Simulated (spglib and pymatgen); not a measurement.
Film: Ta2InS4, Imm2 (No. 44), a = 3.3517 Å, b = 15.9942 Å, c = 5.7959 Å, α = β = γ = 90.00°.

Substrate: GaAs, F-43m (No. 216), a = b = c = 5.7502 Å, α = β = γ = 90.00°; face (110).

Task: How well do low-index faces of Ta2InS4 match GaAs (110)? Give a small common cell within about 3 % in length and 1 % in angle.

Result: One answer among several that fit: lattice matching after Zur and McGill, cells up to 250 Å², about 3 % in length and 1 % in angle, strain as put on the film; geometry alone, chemistry at the interface ignored.

```tsv
film face	film meshes	substrate meshes	area (Å²)	side 1 (Å)	side 2 (Å)	angle (°)	strain 1 (%)	strain 2 (%)
(100)	1	4	93.5	5.75	16.26	90.0	-0.8	+1.7
(010)	5	4	93.5	5.75	16.26	90.0	-0.8	-3.0
(001)	3	7	163.7	9.96	16.76	78.6	-1.0	+2.6
(110)	2	4	93.5	5.75	16.26	90.0	-0.8	-0.5
```

GaAs: Structure: Materials Project mp-2534, relaxed with DFT.

Coordinates from mp-1218110 of the Materials Project (computed, not measured). Worked out with spglib and pymatgen to 0.01 Å.
